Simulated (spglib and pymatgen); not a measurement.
## LiVOF$_{3}$: one structure

```yaml
crystal:
  lattice:
    - [5.36341, 0.00000, 0.00000]
    - [0.00000, 5.27688, 0.00000]
    - [-2.64004, 0.00000, 5.33407]
  atoms:
    - { symbol: Li, position: [0.27014, 0.26246, 0.52373] }
    - { symbol: Li, position: [0.72986, 0.76246, 0.47627] }
    - { symbol: V, position: [0.73055, 0.04348, 0.99898] }
    - { symbol: V, position: [0.26945, 0.54348, 0.00102] }
    - { symbol: O, position: [0.48823, 0.79481, 0.04583] }
    - { symbol: O, position: [0.51177, 0.29481, 0.95417] }
    - { symbol: F, position: [0.06601, 0.55229, 0.64112] }
    - { symbol: F, position: [0.93399, 0.05229, 0.35888] }
    - { symbol: F, position: [0.96561, 0.73588, 0.02134] }
    - { symbol: F, position: [0.03439, 0.23588, 0.97866] }
    - { symbol: F, position: [0.57132, 0.97978, 0.63940] }
    - { symbol: F, position: [0.42868, 0.47978, 0.36060] }
```

Task: Write the same structure as an XYZ file.

Result: 
```xyz
12
Lattice="5.3634 0.0000 0.0000 0.0000 5.2769 0.0000 -2.6400 0.0000 5.3341" Properties=species:S:1:pos:R:3 pbc="T T T"
Li     0.0662     1.3850     2.7936
Li     2.6572     4.0234     2.5405
V      1.2809     0.2294     5.3286
V      1.4425     2.8679     0.0054
O      2.4976     4.1941     0.2445
O      0.2258     1.5557     5.0896
F     -1.3385     2.9144     3.4198
F      4.0619     0.2759     1.9143
F      5.1226     3.8832     0.1138
F     -2.3993     1.2447     5.2202
F      1.3762     5.1702     3.4106
F      1.3472     2.5317     1.9235
```

The structure is the DFT-relaxed one (GGA, GGA+U or r2SCAN) of Materials Project entry mp-765230. By spglib and pymatgen, symprec 0.01 Å.
